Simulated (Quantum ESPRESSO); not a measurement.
# ScAl3N4 (Pm-3m): modes at Γ and the response to a field, part 2 of 3

Which modes does ScAl3N4 (Pm-3m) have at the zone centre?

Quantum ESPRESSO 7.5; DFT LDA, scalar-relativistic, plane waves, GBRV ultrasoft pseudopotentials.

So far. Step 2 (A first look): A gap of 1.9 eV opens on this mesh, so the crystal is taken as an insulator; the start stands at -1.4 GPa. Step 4 (Self-consistent run for the response): The cell stands at -0.049 GPa, close enough for phonons. The relaxed cell has a = 4.155 Å (conventional setting).

The structure was built from a prototype and need not be the compound's stable phase.

**5. Zone-centre response**

At q = 0 one unit cell holds all displacements; symmetry groups them into irreducible representations that are solved one by one. The response to a field gives ε∞ and the Born charges, which polar modes need.

File ph.in:

```
phonons
&INPUTPH
  prefix = 'x'
  outdir = './tmp'
  fildyn = 'g.dyn'
  tr2_ph = 1.0d-18
  epsil  = .true.
/
0.000000000000 0.000000000000 0.000000000000
```

On the command line:

```bash
$ OMP_NUM_THREADS=1 mpirun -n 4 ph.x -nk 4 -in ph.in > ph.out
```

The program printed:

```text
[banners, grids, parts of the stress and lines that vanish by symmetry left out]
[banner, memory and clock lines left out]
Program PHONON v.7.5

     ./tmp/x.save/

     IMPORTANT: XC functional enforced from input :
     Exchange-correlation= PZ
                           (   1   1   0   0   0   0   0)
     Any further DFT definition will be discarded
     Please, verify this is what you really want

     G-vector sticks info

     Reading collected, re-writing distributed wavefunctions in ./tmp/

     Number and degeneracy of irreps per q-point
       N         xq(1)         xq(2)         xq(3)   N irreps
       1   0.000000000   0.000000000   0.000000000       8
        3   3   3   3   3   3   3   3

     Calculation of q =    0.0000000   0.0000000   0.0000000

     phonons

     bravais-lattice index     =            1
     lattice parameter (alat)  =       7.8511  a.u.
     unit-cell volume          =     483.9349 (a.u.)^3
     number of atoms/cell      =            8
     number of atomic types    =            3
     kinetic-energy cut-off    =      50.0000  Ry
     charge density cut-off    =     300.0000  Ry
     convergence threshold     =      1.0E-18
     beta                      =       0.7000
     number of iterations used =            4
     Exchange-correlation= PZ
                           (   1   1   0   0   0   0   0)

     celldm(1)=    7.85107  celldm(2)=    0.00000  celldm(3)=    0.00000
     celldm(4)=    0.00000  celldm(5)=    0.00000  celldm(6)=    0.00000

     crystal axes: (cart. coord. in units of alat)
               a(1) = (  1.0000  0.0000  0.0000 )
               a(2) = (  0.0000  1.0000  0.0000 )
               a(3) = (  0.0000  0.0000  1.0000 )

     reciprocal axes: (cart. coord. in units 2 pi/alat)
               b(1) = (  1.0000  0.0000  0.0000 )
               b(2) = (  0.0000  1.0000  0.0000 )
               b(3) = (  0.0000  0.0000  1.0000 )

     Atoms inside the unit cell:

     Cartesian axes

     site n.  atom      mass           positions (alat units)
        1  Al     26.9815   tau(    1) = (    0.00000    0.00000    0.50000  )
        2  Al     26.9815   tau(    2) = (    0.00000    0.50000    0.00000  )
[...]
7  N      14.0070   tau(    7) = (    0.00000    0.50000    0.50000  )
        8  N      14.0070   tau(    8) = (    0.00000    0.00000    0.00000  )

     Computing dynamical matrix for
                    q = (   0.0000000   0.0000000   0.0000000 )

     49 Sym.Ops. (with q -> -q+G )

     G cutoff =  468.4028  (  42499 G-vectors)     FFT grid: ( 45, 45, 45)
     G cutoff =  312.2685  (  23031 G-vectors)  smooth grid: ( 36, 36, 36)
     number of k points=    35
                       cart. coord. in units 2pi/alat
        k(    1) = (   0.0000000   0.0000000   0.0000000), wk =   0.0039062
        k(    2) = (   0.0000000   0.0000000   0.1250000), wk =   0.0234375
        k(    3) = (   0.0000000   0.0000000   0.2500000), wk =   0.0234375
        [... further k-points left out ...]

     PseudoPot. # 1 for Al read from file:
     ./pseudo/Al.upf
     Pseudo is Ultrasoft + core correction, Zval =  3.0

     PseudoPot. # 2 for Sc read from file:
     ./pseudo/Sc.upf
     Pseudo is Ultrasoft + core correction, Zval = 11.0

     PseudoPot. # 3 for N  read from file:
     ./pseudo/N.upf
     Pseudo is Ultrasoft + core correction, Zval =  5.0

     Mode symmetry, O_h (m-3m)  point group:

     Electric field:
     Dielectric constant
     Born effective charges as d Force / d E

     Atomic displacements:
     There are    8 irreducible representations

     Representation     1      3 modes -  To be done

     Representation     2      3 modes -  To be done

[...]
Representation     7      3 modes -  To be done

     Representation     8      3 modes -  To be done

     Alpha used in Ewald sum =   2.8000

     Electric Fields Calculation

      iter #   1   av.it.:   8.5
      thresh= 1.000E-02 alpha_mix =  0.700 |ddv_scf|^2 =  3.608E-08

      [... iterations left out ...]
      iter #   9   av.it.:  16.2
      thresh= 1.966E-10 alpha_mix =  0.700 |ddv_scf|^2 =  8.354E-20

     End of electric fields calculation

          Dielectric constant in cartesian axis

          (       6.566258078       0.000000000       0.000000000 )
          (       0.000000000       6.566258078       0.000000000 )
          (       0.000000000       0.000000000       6.566258078 )

          Effective charges (d Force / dE) in cartesian axis without acoustic sum rule applied (asr)

           atom    1  Al    Mean Z*:        3.05233
      Ex  (        3.07468        0.00000        0.00000 )
      Ey  (        0.00000        3.07468        0.00000 )
      Ez  (        0.00000        0.00000        3.00762 )
           atom    2  Al    Mean Z*:        3.05233
      Ex  (        3.07468        0.00000        0.00000 )
      Ey  (        0.00000        3.00762        0.00000 )
      Ez  (        0.00000        0.00000        3.07468 )
           atom    3  Al    Mean Z*:        3.05233
      Ex  (        3.00762        0.00000        0.00000 )
      Ey  (        0.00000        3.07468        0.00000 )
      Ez  (        0.00000        0.00000        3.07468 )
           atom    4  Sc    Mean Z*:        4.31248
      Ex  (        4.31248        0.00000        0.00000 )
      Ey  (        0.00000        4.31248        0.00000 )
      Ez  (        0.00000        0.00000        4.31248 )
           atom    5  N     Mean Z*:       -3.47345
      Ex  (       -3.20811        0.00000        0.00000 )
      Ey  (        0.00000       -3.20811        0.00000 )
      Ez  (        0.00000        0.00000       -4.00413 )
           atom    6  N     Mean Z*:       -3.47345
      Ex  (       -3.20811        0.00000        0.00000 )
      Ey  (        0.00000       -4.00413        0.00000 )
      Ez  (        0.00000        0.00000       -3.20811 )
           atom    7  N     Mean Z*:       -3.47345
      Ex  (       -4.00413        0.00000        0.00000 )
      Ey  (        0.00000       -3.20811        0.00000 )
      Ez  (        0.00000        0.00000       -3.20811 )
           atom    8  N     Mean Z*:       -3.05916
      Ex  (       -3.05916        0.00000        0.00000 )
      Ey  (        0.00000       -3.05916        0.00000 )
      Ez  (        0.00000        0.00000       -3.05916 )

          Effective charges Sum: Mean:       -0.01006
             -0.01006        0.00000        0.00000
              0.00000       -0.01006        0.00000
              0.00000        0.00000       -0.01006

          Effective charges (d Force / dE) in cartesian axis with asr applied:
           atom    1  Al    Mean Z*:        3.05358
      E*x (        3.07594        0.00000        0.00000 )
      E*y (        0.00000        3.07594        0.00000 )
      E*z (        0.00000        0.00000        3.00888 )
           atom    2  Al    Mean Z*:        3.05358
      E*x (        3.07594        0.00000        0.00000 )
      E*y (        0.00000        3.00888        0.00000 )
      E*z (        0.00000        0.00000        3.07594 )
           atom    3  Al    Mean Z*:        3.05358
[...]
atom    4  Sc    Mean Z*:        4.31374
[...]
atom    5  N     Mean Z*:       -3.47220
[...]
atom    6  N     Mean Z*:       -3.47220
[...]
atom    7  N     Mean Z*:       -3.47220
[...]
atom    8  N     Mean Z*:       -3.05790
[...]
Representation #   1 modes #   1   2   3

     Self-consistent Calculation

[...]
[... iterations left out ...]
[...]
End of self-consistent calculation

     Convergence has been achieved

     Representation #   2 modes #   4   5   6

     Self-consistent Calculation

[...]
End of self-consistent calculation

     Convergence has been achieved

[...]
Convergence has been achieved

[...]
Convergence has been achieved

[...]
Convergence has been achieved

[...]
Convergence has been achieved

     Representation #   7 modes #  19  20  21

     Self-consistent Calculation

[...]
[... iterations left out ...]
[...]
End of self-consistent calculation

     Convergence has been achieved

     Representation #   8 modes #  22  23  24

     Self-consistent Calculation

      iter #   1   av.it.:   7.6
      thresh= 1.000E-02 alpha_mix =  0.700 |ddv_scf|^2 =  1.551E-07

      [... iterations left out ...]
      iter #   7   av.it.:  15.7
      thresh= 2.004E-10 alpha_mix =  0.700 |ddv_scf|^2 =  2.315E-21

     End of self-consistent calculation

     Convergence has been achieved

     Number of q in the star =    1
     List of q in the star:
          1   0.000000000   0.000000000   0.000000000

          Dielectric constant in cartesian axis

          (       6.566258078       0.000000000       0.000000000 )
          (       0.000000000       6.566258078       0.000000000 )
          (       0.000000000       0.000000000       6.566258078 )

          Effective charges (d Force / dE) in cartesian axis without acoustic sum rule applied (asr)

           atom    1  Al    Mean Z*:        3.05233
      Ex  (        3.07468        0.00000        0.00000 )
      Ey  (        0.00000        3.07468        0.00000 )
      Ez  (        0.00000        0.00000        3.00762 )
           atom    2  Al    Mean Z*:        3.05233
      Ex  (        3.07468        0.00000        0.00000 )
      Ey  (        0.00000        3.00762        0.00000 )
      Ez  (        0.00000        0.00000        3.07468 )
           atom    3  Al    Mean Z*:        3.05233
      Ex  (        3.00762        0.00000        0.00000 )
      Ey  (        0.00000        3.07468        0.00000 )
      Ez  (        0.00000        0.00000        3.07468 )
           atom    4  Sc    Mean Z*:        4.31248
      Ex  (        4.31248        0.00000        0.00000 )
      Ey  (        0.00000        4.31248        0.00000 )
      Ez  (        0.00000        0.00000        4.31248 )
           atom    5  N     Mean Z*:       -3.47345
      Ex  (       -3.20811        0.00000        0.00000 )
      Ey  (        0.00000       -3.20811        0.00000 )
      Ez  (        0.00000        0.00000       -4.00413 )
           atom    6  N     Mean Z*:       -3.47345
      Ex  (       -3.20811        0.00000        0.00000 )
      Ey  (        0.00000       -4.00413        0.00000 )
      Ez  (        0.00000        0.00000       -3.20811 )
           atom    7  N     Mean Z*:       -3.47345
      Ex  (       -4.00413        0.00000        0.00000 )
      Ey  (        0.00000       -3.20811        0.00000 )
      Ez  (        0.00000        0.00000       -3.20811 )
           atom    8  N     Mean Z*:       -3.05916
      Ex  (       -3.05916        0.00000        0.00000 )
      Ey  (        0.00000       -3.05916        0.00000 )
      Ez  (        0.00000        0.00000       -3.05916 )

          Effective charges Sum: Mean:       -0.01006
             -0.01006        0.00000        0.00000
              0.00000       -0.01006        0.00000
              0.00000        0.00000       -0.01006

          Effective charges (d Force / dE) in cartesian axis with asr applied:
           atom    1  Al    Mean Z*:        3.05358
[...]
atom    2  Al    Mean Z*:        3.05358
[...]
atom    3  Al    Mean Z*:        3.05358
[...]
atom    4  Sc    Mean Z*:        4.31374
[...]
atom    5  N     Mean Z*:       -3.47220
[...]
atom    6  N     Mean Z*:       -3.47220
[...]
atom    7  N     Mean Z*:       -3.47220
      E*x (       -4.00288        0.00000        0.00000 )
      E*y (        0.00000       -3.20686        0.00000 )
      E*z (        0.00000        0.00000       -3.20686 )
           atom    8  N     Mean Z*:       -3.05790
      E*x (       -3.05790        0.00000        0.00000 )
      E*y (        0.00000       -3.05790        0.00000 )
      E*z (        0.00000        0.00000       -3.05790 )

     Diagonalizing the dynamical matrix

     q = (    0.000000000   0.000000000   0.000000000 )

 **************************************************************************
     freq (    1) =      -0.288984 [THz] =      -9.639463 [cm-1]
     freq (    2) =      -0.288984 [THz] =      -9.639463 [cm-1]
     freq (    3) =      -0.288984 [THz] =      -9.639463 [cm-1]
     freq (    4) =       7.761224 [THz] =     258.886569 [cm-1]
     freq (    5) =       7.761224 [THz] =     258.886569 [cm-1]
     freq (    6) =       7.761224 [THz] =     258.886569 [cm-1]
     freq (    7) =       8.900416 [THz] =     296.885921 [cm-1]
     freq (    8) =       8.900416 [THz] =     296.885921 [cm-1]
     freq (    9) =       8.900416 [THz] =     296.885921 [cm-1]
     freq (   10) =       9.966099 [THz] =     332.433288 [cm-1]
     freq (   11) =       9.966099 [THz] =     332.433288 [cm-1]
     freq (   12) =       9.966099 [THz] =     332.433288 [cm-1]
     freq (   13) =      11.508142 [THz] =     383.870303 [cm-1]
     freq (   14) =      11.508142 [THz] =     383.870303 [cm-1]
     freq (   15) =      11.508142 [THz] =     383.870303 [cm-1]
     freq (   16) =      11.985956 [THz] =     399.808444 [cm-1]
     freq (   17) =      11.985956 [THz] =     399.808444 [cm-1]
     freq (   18) =      11.985956 [THz] =     399.808444 [cm-1]
     freq (   19) =      16.209681 [THz] =     540.696757 [cm-1]
     freq (   20) =      16.209681 [THz] =     540.696757 [cm-1]
     freq (   21) =      16.209681 [THz] =     540.696757 [cm-1]
     freq (   22) =      21.519587 [THz] =     717.816157 [cm-1]
     freq (   23) =      21.519587 [THz] =     717.816157 [cm-1]
     freq (   24) =      21.519587 [THz] =     717.816157 [cm-1]
 **************************************************************************

     Mode symmetry, O_h (m-3m)  point group:

     freq (   1-   3) =         -9.6  [cm-1]   --> T_1u G_15  G_4- I
     freq (   4-   6) =        258.9  [cm-1]   --> T_1u G_15  G_4- I
     freq (   7-   9) =        296.9  [cm-1]   --> T_2u G_25  G_5-
     freq (  10-  12) =        332.4  [cm-1]   --> T_1u G_15  G_4- I
     freq (  13-  15) =        383.9  [cm-1]   --> T_2u G_25  G_5-
     freq (  16-  18) =        399.8  [cm-1]   --> T_1u G_15  G_4- I
     freq (  19-  21) =        540.7  [cm-1]   --> T_1u G_15  G_4- I
     freq (  22-  24) =        717.8  [cm-1]   --> T_1u G_15  G_4- I
```

It took 15 min on 4 MPI ranks of Intel Xeon at 2.70GHz, shared host; 60 min of CPU time.

Numbers from this step:

| Item | Value |
| --- | --- |
| miss of the charge sum rule | 0.01005 e |
| largest acoustic frequency at the zone centre before the sum rule | -9.64 cm⁻¹ |
| highest optical zone-centre mode (no LO-TO term) | 717.8 cm⁻¹ |
| lowest optical zone-centre mode | 258.9 cm⁻¹ |
| mean high-frequency dielectric constant | 6.566 |
| largest Born charge in size (third of the trace) | 4.312 e |

Born charge (rows field, columns displacement), before the sum rule (e), principal values of the symmetric part by kind of site:

```tsv
atom	atoms with these values	low	middle	high	mean
Al1	3	3.01	3.07	3.07	3.05
Sc4	1	4.31	4.31	4.31	4.31
N5	3	-4.00	-3.21	-3.21	-3.47
N8	1	-3.06	-3.06	-3.06	-3.06
```

In full for Sc4:

```
4.31 0.00 0.00
0.00 4.31 0.00
0.00 0.00 4.31
```

High-frequency dielectric tensor:

```
6.57 0.00 0.00
0.00 6.57 0.00
0.00 0.00 6.57
```

The acoustic modes at Γ come out as far as 9.6 cm⁻¹ from zero, where they should vanish, a small numerical error; the Born charges miss their sum rule by 0.010 e, which is good.

**6. Modes with the sum rule**

A rigid shift of the crystal must cost nothing, but grids and finite bases break this; the acoustic sum rule is imposed before the matrix is diagonalised again. With Born charges the intensities follow, and the static dielectric tensor.

File dynmat.in:

```
&INPUT
  fildyn = 'g.dyn'
  asr    = 'simple'
  fileig = 'dynmat.eig'
  lperm  = .true.
/
```

On the command line:

```bash
$ dynmat.x -in dynmat.in > dynmat.out
```

The program printed:

```text
[banners, grids, parts of the stress and lines that vanish by symmetry left out]
[banner, memory and clock lines left out]
Program DYNMAT v.7.5

     Reading Dynamical Matrix from file g.dyn
     ...Force constants read
     ...epsilon and Z* read
     A direction for q was not specified:TO-LO splitting will be absent

     Polarizability (A^3 units)
     multiply by 0.350211 for Clausius-Mossotti correction
        31.764629    0.000000    0.000000
         0.000000   31.764629    0.000000
         0.000000    0.000000   31.764629

     IR activities are in (D/A)^2/amu units

# mode   [cm-1]    [THz]      IR
    1     -0.00   -0.0000    0.0000
    2      0.00    0.0000    0.0000
    3      0.00    0.0000    0.0000
    4    259.01    7.7651    4.9925
    5    259.01    7.7651    4.9925
    6    259.01    7.7651    4.9925
    7    297.00    8.9040    0.0000
    8    297.00    8.9040    0.0000
    9    297.00    8.9040    0.0000
   10    332.59    9.9708   84.7835
   11    332.59    9.9708   84.7835
   12    332.59    9.9708   84.7835
   13    384.03   11.5128    0.0000
   14    384.03   11.5128    0.0000
[...]
18    399.89   11.9885    1.5753
   19    540.85   16.2142    1.3262
   20    540.85   16.2142    1.3262
   21    540.85   16.2142    1.3262
   22    717.95   21.5235   16.4648
   23    717.95   21.5235   16.4648
   24    717.95   21.5235   16.4648

Electronic dielectric permittivity tensor (relative, adimensional)
         6.566258    0.000000    0.000000
         0.000000    6.566258    0.000000
         0.000000    0.000000    6.566258

 ... with zone-center polar mode contributions
        32.953299   -0.000000    0.000000
        -0.000000   32.953299   -0.000000
         0.000000   -0.000000   32.953299

(    5) =       7.765069 [THz] =     259.014825 [cm-1]
[end of the log left out, with the tail of the file of modes that dynmat.x writes under the same name]
```

Elapsed: 0.75 s, on 1 thread.

Numbers from this step:

* highest optical zone-centre mode (no LO-TO term): 718.0 cm⁻¹
* lowest optical zone-centre mode: 259.0 cm⁻¹
* mean static dielectric constant: 32.95

Unit eigenvectors of the mass-weighted matrix after the sum rule; no LO-TO term. The modes at Γ (shares of kinetic energy by element, %):

```tsv
mode	frequency (cm⁻¹)	symmetry	Al %	Sc %	N %
1	0.0	acoustic	45	25	31
2	0.0	acoustic	45	25	31
3	0.0	acoustic	44	25	31
4	259.0	T1u	41	46	13
5	259.0	T1u	41	46	13
6	259.0	T1u	41	46	13
7	297.0	T2u	100	0	0
8	297.0	T2u	100	0	0
9	297.0	T2u	100	0	0
10	332.6	T1u	40	0	60
11	332.6	T1u	40	0	60
12	332.6	T1u	40	0	60
13	384.0	T2u	0	0	100
14	384.0	T2u	0	0	100
15	384.0	T2u	0	0	100
16	399.9	T1u	71	20	9
17	399.9	T1u	71	20	9
18	399.9	T1u	71	20	9
19	540.8	T1u	3	3	94
20	540.8	T1u	3	3	94
21	540.8	T1u	3	3	94
22	718.0	T1u	1	6	93
23	718.0	T1u	1	6	93
24	718.0	T1u	1	6	93
```

Displacements in mode 5 (259.0 cm⁻¹), the largest set to 1:
```
Al1  0.00  0.00 -1.00
Al2  0.00 -0.01  0.07
Al3  0.00  0.00  0.07
Sc4  0.00  0.01  0.82
N5   0.00  0.00  0.29
N6   0.00  0.00 -0.43
N7   0.00  0.00 -0.43
N8   0.00  0.00 -0.41
```

Displacements in mode 24 (718.0 cm⁻¹), the largest set to 1:
```
Al1  0.00  0.00  0.02
Al2  0.00  0.00 -0.04
Al3  0.00  0.00 -0.04
Sc4  0.00  0.00 -0.15
N5   0.00  0.00  1.00
N6   0.00  0.00 -0.29
N7   0.00  0.00 -0.29
N8   0.00  0.00  0.18
```

Degenerate modes summed, no LO-TO term. Infrared lines, with heights relative to the strongest:

```tsv
position (cm⁻¹)	lines merged	label	IR intensity, relative
259	3	T1u	5.9
297	3	T2u	0.0
333	3	T1u	100
384	3	T2u	0.0
400	3	T1u	1.9
541	3	T1u	1.6
718	3	T1u	19
```

Static dielectric tensor (ions relaxed, fixed cell):

```
32.95  0.00  0.00
 0.00 32.95  0.00
 0.00  0.00 32.95
```

The rule moves no optical mode by more than 0.2 cm⁻¹.

(Continued in part 3 of 3.)

[Host names and launcher messages were left out of these logs when they were recorded.]

[Logs are printed without paths, hosts, clocks, repeated set-up lines and the standing remarks that a program may print on its own settings, such as how far it seeks lower states.]

[Hosts, paths, dates, database ids (printed as entryN), source tags and the programs' standing remarks are cut or masked in the printed files.]
